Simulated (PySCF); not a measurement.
Gas-phase reaction: SnH2F2 + 2 F → SnHF3 + HF

Method: PySCF energies (xtb for GFN2) plus ideal-gas RRHO corrections (1 bar). † marks an energy on the PBE0/def2-TZVP geometry and frequencies; other levels use their own. MP2 freezes the core. Open shells (unrestricted): F (multiplicity 2); the rest are closed-shell singlets. GFN2 has no spin-polarisation term. Spin-orbit splitting is ignored; it lowers the true energy and changes the entropy of F. Sn: scalar-relativistic def2 core potential, no spin-orbit coupling. SnH2F2, SnHF3: computed as isolated molecules; such fragments, hydroxides, amides, oligomers or adducts are transient or little studied in the gas. MP2 isn't extrapolated to the basis-set limit.

```tsv
level	ΔH°(298 K), kJ
BLYP/def2-TZVP†	-734
GFN2-xTB	-596
HF/def2-TZVP†	-463
M06-2X/def2-TZVP†	[?]
MP2/def2-TZVPP†	[?]
PBE0/def2-QZVP†	-719
r2SCAN/def2-TZVP†	-722
LDA/def2-TZVP†	[?]
ωB97M-V/def2-TZVP†	-721
ωB97X-V/def2-TZVP†	[?]
```

Task: Fill in the missing entries.

Result: 
- M06-2X/def2-TZVP†, ΔH°(298 K), kJ: -736
- MP2/def2-TZVPP†, ΔH°(298 K), kJ: -773
- LDA/def2-TZVP†, ΔH°(298 K), kJ: -877
- ωB97X-V/def2-TZVP†, ΔH°(298 K), kJ: -719
